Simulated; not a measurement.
# Stack of ZrSi2P4 under honeycomb PAs, unshifted in a perpendicular field, part 2 of 4

Wanted: the out-of-plane response of the stack of ZrSi2P4 under honeycomb PAs, unshifted. A positive field points along +c.

Plane-wave DFT, PBE-D3(BJ), built-in PAW.

So far. Step 2 (Relaxing the slab): The lattice constant a goes from 3.460 to 3.583 Å.

### 3. Single point, field 0, start network

A sawtooth potential applies the field, turning back in the middle of the vacuum. With the dipole correction the typed value is the field outside the slab. The induced dipole is small, so the SCF threshold is tight.

The cell differs from the one that the last finished run ended in (c 57.608 → 30.966 Å).

input.yaml

```yaml
crystal:
  lattice:
    - [3.5833583809, 0.0, 0.0]
    - [-1.7916791905, 3.1032793887, 0.0]
    - [0.0, 0.0, 30.9664113141]
  atoms:
    - { symbol: P, position: [0.0, 0.0, 0.2906374881] }
    - { symbol: Si, position: [0.3333333333, 0.6666666667, 0.322220815] }
    - { symbol: P, position: [0.3333333333, 0.6666666667, 0.3942168744] }
    - { symbol: Zr, position: [0.0, 0.0, 0.4439453141] }
    - { symbol: P, position: [0.3333333333, 0.6666666667, 0.4946047274] }
    - { symbol: Si, position: [0.3333333333, 0.6666666667, 0.5654386433] }
    - { symbol: P, position: [0.0, 0.0, 0.5974287746] }
    - { symbol: As, position: [0.6666666667, 0.3333333333, 0.6690487455] }
    - { symbol: P, position: [0.3333333333, 0.6666666667, 0.7093625119] }
kpoints:
  mp_grid: { grid: [18, 18, 1] }
  band_path:
    path: [[0, 0, 0], [0.5, 0, 0], [0.33333333, 0.33333333, 0], [0, 0, 0]]
    npoints: 16
hamiltonian:
  xc: pbe
  dispersion: d3bj
scf:
  occupations: { method: fermi_dirac, width: 0.02585 }
  convergence: { dr2_threshold: 1.0e-10 }
efield:
  axis: 3
  dipole_correction: true
  ramp_position: 0.97
  ramp_width: 0.06
  amplitude: 0
output:
  dos: { projected: true, e_range: [-6, 5] }
  bader: true
  write_potential: true
  write_density: true
  volumetric_format: npy
  elf: true
```

On the command line:

```console
$ dft run input.yaml --threads 4 --pin off --max-ram 6144MiB --backend cpu --events-out ev --progress --plain --runs-dir out
```

Numbers of over 12 decimals in the logs are rounded to 6 here.

Output:

```text
[...]
Crystal: 9 atoms, lattice volume = 344.352 Å³
Basis set: ecut = 420 eV, 6625 PW (Γ)
Bands: 39, of which v1, the nominal top of the filled ones, is band 30 counted from 1 (29 counted from 0)
Symmetry: 6 space group operations
[...]
k-points: 37 of 324 (time reversal used)
[...]
SCF iter   1: F=—  HF=-14095.525998 eV  |F-HF|=—  |Δ(HF+E_count)|=         —  Δρ=4.04e-3  dr2=7.33e-1  ethr=1.77e-3  p=0.011 e·Å  D=5.89e-3 V/Å  ΔV_dip=-0.18 eV  dr2_dipole=1.05e-1  V_vac-E_F(+/−)=5.13/5.31 eV  ⟨swp⟩=9.4  Hψ=8169  notcnv=0  defer=22
efield: sawtooth ramp at fractional position 0.9700 (set: `efield.ramp_position`, or a place that a band, a saddle search or an elastic batch's reference lends), width 0.0600; the density the first Hamiltonian is built on has a dipole p = 0.011 e·Å; the dipole correction subtracts the counter field D = 5.89e-3 V/Å, which shifts the + side's vacuum level by -0.18 eV against the − side's; the planar-averaged density in the ramp window peaks in size at 1.2e-5 e/Å³
[...]
SCF iter   2: F=—  HF=-14095.499545 eV  |F-HF|=—  |Δ(HF+E_count)|=   2.65e-2  Δρ=2.35e-3  dr2=7.33e-2  ethr=1.22e-3  p=0.017 e·Å  D=8.92e-3 V/Å  ΔV_dip=-0.28 eV  dr2_dipole=9.06e-3  V_vac-E_F(+/−)=5.00/5.28 eV  ⟨swp⟩=2.8  Hψ=2026  notcnv=0  defer=96
[...]
SCF iter  12: F=-14095.488339 eV  HF=-14095.488339 eV  |F-HF|=2.00e-11  |Δ(HF+E_count)|=  1.82e-12  Δρ=3.46e-8  dr2=5.11e-12  ethr=1.00e-12  p=0.026 e·Å  D=1.38e-2 V/Å  ΔV_dip=-0.43 eV  dr2_dipole=2.86e-13  V_vac-E_F(+/−)=4.93/5.35 eV  ⟨swp⟩=2.4  Hψ=2452  notcnv=0
SCF 1 converged in 12 iterations: F = -14095.488339 eV  dr2 = 5.11e-12
[...]
NSCF: frozen V_eff on 49 k-points
efield: sawtooth ramp at fractional position 0.9700 (kept from the solve that this one continues, or follows in the run), width 0.0600; the density the first Hamiltonian is built on has a dipole p = 0.026 e·Å; the dipole correction subtracts the counter field D = 1.38e-2 V/Å, which shifts the + side's vacuum level by -0.43 eV against the − side's; the planar-averaged density in the ramp window peaks in size at 2.4e-7 e/Å³
[...]
SCF converged after 12 iterations
Free energy (F): -14095.488339 eV
[...]
Internal energy: -14095.482984 eV  (E = F + TS)
E sigma→0 (E₀):  -14095.485662 eV
Entropy (-TS):   -0.005356 eV (-0.595 meV/atom)
Fermi energy:    1.778327 eV
Dipole field:    D = 0.013753 V/Å  (p = 0.026172 e·Å, saw-weighted, corrected)
Work function:   Φ+ = 4.9263 eV   Φ− = 5.3522 eV
Levels:          The Fermi level and band energies are counted from a zero that moves with the ramp; work functions are not
[...]
--- Band table (eV; the first three rows and the last of 37) ---
  k-point 0: bands = [... 26 lower, 0.5437, 1.6002, 1.6002, 1.7513, 2.2864, 3.3882, 3.5941, 3.5941, ... 5 higher]
  k-point 1: bands = [... 26 lower, 0.5405, 1.5152, 1.5400, 1.8698, 2.4211, 3.2661, 3.6985, 3.7938, ... 5 higher]
  k-point 2: bands = [... 26 lower, 0.5989, 1.2731, 1.3769, 1.8836, 2.3504, 3.3612, 3.9665, 3.9726, ... 5 higher]
  k-point 36: bands = [... 26 lower, -0.8567, -0.6813, 0.0209, 1.0349, 2.9273, 3.5384, 3.8110, 4.0558, ... 5 higher]
--- Bader charges: 9 sites ---
  site symbol  charge [e]  shift [e]
     0      P     -1.2802     0.0218
     1     Si      1.7953     0.0290
     2      P     -1.3669     0.0079
     3     Zr      1.6672     0.0013
     4      P     -1.3843     0.0097
     5     Si      1.8031     0.0311
     6      P     -1.2915     0.0220
     7     As      0.2445     0.0052
     8      P     -0.1871     0.0052
  estimated error of the sums over rays = 7.1e-4 e
```

It took 28 s on 4 threads of Intel Xeon 6975P-C (Granite Rapids), shared host; peak memory 1.1 GiB; 1.9 min of CPU time.

Numbers from this step:

- energy at zero smearing: -14095.4857 eV
- work function, upper face: 4.926 eV
- work function, lower face: 5.352 eV
- dipole along the normal: 0.02617 e·Å
- step between the vacuum levels: -0.4259 eV

Running mean over a fixed 2.7 Å (it still follows the layers) of the planar mean; the ramp of the sawtooth is left out. The electron's electrostatic potential energy less the Fermi level by z:

```
z (Å)  electron's electrostatic potential energy less the Fermi level (eV)
  3.5                                                                 5.35
  4.0                                                                 5.35
  4.5                                                                 5.35
  5.0                                                                 5.35
  5.5                                                                 5.34
  6.0                                                                 5.30
  6.5                                                                 5.15
  7.0                                                                 4.50
  7.5                                                                 2.45
  8.0                                                               -0.565
  8.5                                                                -3.60
  9.0                                                                -6.15
  9.5                                                                -7.24
 10.0                                                                -6.60
 10.5                                                                -5.18
 11.0                                                                -4.46
 11.5                                                                -3.78
 12.0                                                                -4.09
 12.5                                                                -6.67
 13.0                                                                -8.83
 13.5                                                                -8.84
 14.0                                                                -8.81
 14.5                                                                -8.83
 15.0                                                                -6.72
 15.5                                                                -4.20
 16.0                                                                -4.02
 16.5                                                                -4.82
 17.0                                                                -5.57
 17.5                                                                -7.00
 18.0                                                                -7.76
 18.5                                                                -7.10
 19.0                                                                -5.73
 19.5                                                                -4.11
 20.0                                                                -3.02
 20.5                                                                -3.55
 21.0                                                                -5.19
 21.5                                                                -5.38
 22.0                                                                -4.27
 22.5                                                                -2.76
 23.0                                                               -0.395
 23.5                                                                 2.33
 24.0                                                                 4.18
 24.5                                                                 4.75
 25.0                                                                 4.88
 25.5                                                                 4.92
 26.0                                                                 4.92
 26.5                                                                 4.93
 27.0                                                                 4.93
 27.5                                                                 4.93
```

The density of states has structure finer than the step of the table below, so its rows give means over 0.25 eV, whole bins alone (the curve runs from -6 to 1.99 eV). Peaks (eV: height): -4.570: 9.66, -4.480: 8.95, -3.680: 8.81, -3.410: 9.13, -2.280: 9.81, -1.510: 14.5, -1.120: 9.18.

The density of states by energy, zero at the Fermi level; means over each step:

```csv
energy (eV),density of states (states/eV a cell)
-5.75,1.22
-5.50,3.74
-5.25,3.25
-5.00,2.11
-4.75,2.60
-4.50,6.26
-4.25,3.27
-4.00,5.78
-3.75,5.79
-3.50,6.92
-3.25,4.79
-3.00,5.80
-2.75,5.15
-2.50,5.74
-2.25,6.18
-2.00,4.24
-1.75,4.98
-1.50,7.04
-1.25,5.01
-1.00,6.28
-0.75,4.42
-0.50,2.80
-0.25,1.52
0.00,2.09
0.25,3.11
0.50,2.07
0.75,1.40
1.00,1.18
1.25,1.50
1.50,4.12
1.75,5.21
```

Projected DOS per atom over height of the atomic layer and energy from the Fermi level. Layers: P Si P Zr P Si P As P from below.

Ten even steps from '_' (0.01 states/eV) to '@' (1.84 states/eV), each cell a mean:
```
....__..__--::==--
....__..__::..----
______..__..______
______--__________
______@@__________
______==________..
____::::::______..
::__**==++__......
::__##**##__::..::
##__====++__::::==
**..==--::____..::
==..--::--..==::==
--..--::==..==::++
--::------::----==
==----::--::------
--::==--==--======
::::--::--::------
::--::..::::::::..
::::::....::::::..
....______..::::..
________..::====::
__________....____
```
Columns: height of the atomic layer (Å) from 9 to 22.0 (not evenly spaced); rows upwards: energy from the Fermi level (eV) from -5.96 to 1.96.

Electronic bands along the path, in eV, zero at the Fermi level:

```
  point  band 27  band 28  band 29  band 30  band 31  band 32  band 33  band 34
      Γ    -1.23    -0.18    -0.18    -0.03     0.51     1.61     1.82     1.82
halfway    -1.32    -0.99    -0.85    -0.74     0.22     1.18     1.79     1.97
      M    -1.56    -1.55    -1.40    -0.28    -0.20     0.65     1.19     1.24
halfway    -2.07    -1.78    -1.18    -0.91     0.48     1.79     2.02     2.59
      K    -2.63    -2.46    -1.76    -0.74     1.15     1.76     2.03     2.28
halfway    -1.49    -1.10    -0.92    -0.47     0.27     1.91     2.11     2.65
      Γ    -1.23    -0.18    -0.18    -0.03     0.51     1.61     1.82     1.82
```

Electrostatic potential energy in the ca plane at fractional y = 0.667, with atoms of Si and P within 0.2 Å of it. With pseudopotentials it is smooth inside the atoms' cores, unlike the true potential.

Ten even steps from '0' (-61 eV) to '9' (7 eV), each cell a mean:
```
99999999999889999999998878899999999988899988
99999999998889999999998777899999999988899988
99999999999888999999998888899999999888999988
99999999999987778988788888887789887788999999
99999999999863247872137899841258742258999999
99999999999840015740005899710027620037999999
99999999999851026850016899720037730048999999
99999999999875468885468999875578864578999999
99999999999988889999888888898899988888999998
```
Columns run along c (16.0 Å, from fractional 0.16 to 0.68 of the cell; values clipped at the 3rd and 97th percentile), rows up along a (3.6 Å). Atoms in or near the plane, at fractional coordinates: Si at (0.32, 0.33), P at (0.39, 0.33), P at (0.49, 0.33), Si at (0.57, 0.33).

ELF in the ca plane at fractional y = 0.667, with atoms of Si and P within 0.2 Å of it. It is the smooth field of the valence electrons, not physical close to the nuclei.

Ten even steps from '0' (0.00) to '9' (0.96), each cell a mean:
```
23421111134311125666542455543221000000000000
12211221112100024566643455442100000000000000
46642111366532236776532345555543210000000000
78885213788766557876311135678888752100000000
74577325774588743564200024664599985310000000
50036425610189844233100024620189986410000000
61157425730289843344100024640289986310000000
77887314887777755775210124787899874200000000
67873112588754347876421245677776531000000000
```
Columns run along c (16.0 Å, from fractional 0.37 to 0.89 of the cell), rows up along a (3.6 Å). Atoms in or near the plane, at fractional coordinates: P at (0.39, 0.33), P at (0.49, 0.33), Si at (0.57, 0.33), P at (0.71, 0.33).

Valence density in the ca plane at fractional y = 0.667, with atoms of Si and P within 0.2 Å of it. It is the smooth field of the valence electrons, not physical close to the nuclei.

Ten even steps from '0' (0.00 e/Å³) to '9' (0.80 e/Å³), each cell a mean:
```
00000000012443210001222343222110012344322234
00000000013443210001112354211100011344322234
00000000012344311112333333333211112344321223
00000000001345432235765322467643234553211112
00000000001244345677787423687786543443100012
00000000001231136894157423661299741133100012
00000000001242136796377423674488742243100012
00000000001345443457886323588764444553110012
00000000012344321123443322344421123443211123
```
Columns run along c (16.0 Å, from fractional 0.16 to 0.68 of the cell), rows up along a (3.6 Å). Atoms in or near the plane, at fractional coordinates: Si at (0.32, 0.33), P at (0.39, 0.33), P at (0.49, 0.33), Si at (0.57, 0.33).

The work function of the upper face is 4.93 eV.

### 4. Atoms held, field 0.1 V/Å

input.yaml: that of step 3 with these lines changed.

```diff
@@ -29,8 +29,6 @@
   dipole_correction: true
-  ramp_position: 0.97
-  ramp_width: 0.06
-  amplitude: 0
+  ramp_position: 0.9603
+  ramp_width: 0.0794
+  amplitude: 0.1
 output:
-  dos: { projected: true, e_range: [-6, 5] }
-  bader: true
   write_potential: true
@@ -38,2 +36 @@
   volumetric_format: npy
-  elf: true
```

Output:

```text
[...]
Crystal: 9 atoms, lattice volume = 344.352 Å³
Basis set: ecut = 420 eV, 6625 PW (Γ)
Bands: 39, of which v1, the nominal top of the filled ones, is band 30 counted from 1 (29 counted from 0)
Symmetry: 6 space group operations
[...]
k-points: 37 of 324 (time reversal used)
[...]
k-point 0: bands = [... 26 lower, 0.5383, 1.6035, 1.6035, 1.7656, 2.2908, 3.3975, 3.6054, 3.6054, ... 5 higher]
  k-point 1: bands = [... 26 lower, 0.5388, 1.5186, 1.5433, 1.8812, 2.4274, 3.2773, 3.7097, 3.8040, ... 5 higher]
  k-point 2: bands = [... 26 lower, 0.6013, 1.2764, 1.3802, 1.8965, 2.3535, 3.3748, 3.9777, 3.9839, ... 5 higher]
  k-point 36: bands = [... 26 lower, -0.8399, -0.6735, 0.0183, 1.0257, 2.9308, 3.5443, 3.8109, 4.0738, ... 5 higher]
[key lines of the parts left out:]
SCF converged after 13 iterations
Free energy (F): -14095.495580 eV
Fermi energy:    1.783698 eV
Dipole field:    D = 0.062334 V/Å  (p = 0.118622 e·Å, saw-weighted, corrected)
```

The job ended after 12 s (4 threads; peak memory 1.1 GiB).

The dipole is 0.119 e·Å, 0.0925 e·Å from its value without field.

### 5. Atoms held, field -0.1 V/Å

input.yaml: that of step 4 with these lines changed.

```diff
@@ -31,3 +31,3 @@
   ramp_width: 0.0794
-  amplitude: 0.1
+  amplitude: -0.1
 output:
```

Output:

```text
[...]
Crystal: 9 atoms, lattice volume = 344.352 Å³
Basis set: ecut = 420 eV, 6625 PW (Γ)
Bands: 39, of which v1, the nominal top of the filled ones, is band 30 counted from 1 (29 counted from 0)
Symmetry: 6 space group operations
[...]
k-points: 37 of 324 (time reversal used)
[...]
k-point 0: bands = [... 26 lower, 0.5489, 1.5960, 1.5960, 1.7360, 2.2816, 3.3784, 3.5824, 3.5824, ... 5 higher]
  k-point 1: bands = [... 26 lower, 0.5418, 1.5108, 1.5358, 1.8574, 2.4143, 3.2545, 3.6868, 3.7830, ... 5 higher]
  k-point 2: bands = [... 26 lower, 0.5957, 1.2688, 1.3727, 1.8700, 2.3467, 3.3469, 3.9549, 3.9604, ... 5 higher]
  k-point 36: bands = [... 26 lower, -0.8737, -0.6897, 0.0225, 1.0435, 2.9228, 3.5317, 3.8100, 4.0373, ... 5 higher]
[key lines of the parts left out:]
SCF converged after 13 iterations
Free energy (F): -14095.490348 eV
Fermi energy:    1.771799 eV
Dipole field:    D = -0.034865 V/Å  (p = -0.066349 e·Å, saw-weighted, corrected)
```

It took 12 s on 4 threads; peak memory 1 GiB.

The dipole is -0.0663 e·Å, -0.0925 e·Å from its value without field.

### 6. Atoms held, field 0.2 V/Å

input.yaml: that of step 5 with these lines changed.

```diff
@@ -31,3 +31,3 @@
   ramp_width: 0.0794
-  amplitude: -0.1
+  amplitude: 0.2
 output:
```

Output:

```text
[...]
Crystal: 9 atoms, lattice volume = 344.352 Å³
Basis set: ecut = 420 eV, 6625 PW (Γ)
Bands: 39, of which v1, the nominal top of the filled ones, is band 30 counted from 1 (29 counted from 0)
Symmetry: 6 space group operations
[...]
k-points: 37 of 324 (time reversal used)
[...]
k-point 0: bands = [... 26 lower, 0.5327, 1.6058, 1.6058, 1.7789, 2.2948, 3.4061, 3.6161, 3.6161, ... 5 higher]
  k-point 1: bands = [... 26 lower, 0.5367, 1.5211, 1.5456, 1.8915, 2.4332, 3.2879, 3.7204, 3.8135, ... 5 higher]
  k-point 2: bands = [... 26 lower, 0.6027, 1.2787, 1.3825, 1.9086, 2.3559, 3.3878, 3.9882, 3.9941, ... 5 higher]
  k-point 36: bands = [... 26 lower, -0.8236, -0.6664, 0.0148, 1.0158, 2.9332, 3.5492, 3.8098, 4.0913, ... 5 higher]
[key lines of the parts left out:]
SCF converged after 13 iterations
Free energy (F): -14095.512063 eV
Fermi energy:    1.787983 eV
Dipole field:    D = 0.110889 V/Å  (p = 0.211022 e·Å, saw-weighted, corrected)
```

It took 12 s on 4 threads; peak memory 1 GiB.

The dipole is 0.211 e·Å, 0.185 e·Å from its value without field.

### 7. Atoms held, field -0.2 V/Å

input.yaml: that of step 6 with these lines changed.

```diff
@@ -31,3 +31,3 @@
   ramp_width: 0.0794
-  amplitude: 0.2
+  amplitude: -0.2
 output:
```

Output:

```text
[...]
Crystal: 9 atoms, lattice volume = 344.352 Å³
Basis set: ecut = 420 eV, 6625 PW (Γ)
Bands: 39, of which v1, the nominal top of the filled ones, is band 30 counted from 1 (29 counted from 0)
Symmetry: 6 space group operations
[...]
k-points: 37 of 324 (time reversal used)
[...]
k-point 0: bands = [... 26 lower, 0.5538, 1.5907, 1.5907, 1.7198, 2.2762, 3.3679, 3.5701, 3.5701, ... 5 higher]
  k-point 1: bands = [... 26 lower, 0.5427, 1.5054, 1.5305, 1.8441, 2.4071, 3.2423, 3.6746, 3.7716, ... 5 higher]
  k-point 2: bands = [... 26 lower, 0.5916, 1.2635, 1.3674, 1.8556, 2.3422, 3.3321, 3.9428, 3.9474, ... 5 higher]
  k-point 36: bands = [... 26 lower, -0.8910, -0.6987, 0.0231, 1.0513, 2.9172, 3.5240, 3.8079, 4.0183, ... 5 higher]
[key lines of the parts left out:]
SCF converged after 13 iterations
Free energy (F): -14095.501612 eV
Fermi energy:    1.764095 eV
Dipole field:    D = -0.083527 V/Å  (p = -0.158953 e·Å, saw-weighted, corrected)
```

Wall time 12 s (4 threads); peak memory 1 GiB.

The dipole is -0.159 e·Å, -0.185 e·Å from its value without field.

[end of part 2 of 4]

[Logs are printed without paths, hosts, clocks, repeated set-up lines and the standing remarks that a program may print on its own settings, such as how far it seeks lower states.]

[Hosts, paths, dates, database ids (printed as entryN), source tags and the programs' standing remarks are cut or masked in the printed files.]

[Maps of the electrostatic potential energy from the program leave out the sawtooth potential of an applied field or a dipole correction, so their vacuum need not be flat; planar profiles and work functions include it.]

[The density of states shown here was stored with 400 of the rows of the run's finer table, so its peaks can read low, often by over a quarter, or be missed, and its means over a window can be off by a tenth or more.]
